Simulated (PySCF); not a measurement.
Excitations are Tamm–Dancoff values on a coarser integration grid. The basis has no diffuse functions, so Rydberg states are missing or too high.

Cartesian coordinates (Å):
```xyz
10

C     -1.3014    -0.0066     0.8933
O     -0.7645    -0.1989    -0.3962
Si     0.7114     0.3367    -0.8535
O      1.9516    -0.3996    -0.0677
H     -2.3662    -0.2424     0.8603
H     -1.1851     1.0308     1.2278
H     -0.8192    -0.6630     1.6244
H      0.7629     0.0726    -2.3101
H      0.8682     1.7698    -0.5075
H      2.1190    -1.3228    -0.2620
```
Charge 0, spin multiplicity 1.

Question: What S1 oscillator strength, S1 excitation (TDA), T1 excitation (TDA), total energy and LUMO does PBE0-D4/def2-TZVP run with PySCF 2.14.0 give?

Answer: 
- S1 oscillator strength = 0.017
- S1 excitation (TDA) = 7.76 eV
- T1 excitation (TDA) = 7.38 eV
- total energy = -481.4950 Ha
- LUMO = 0.61 eV
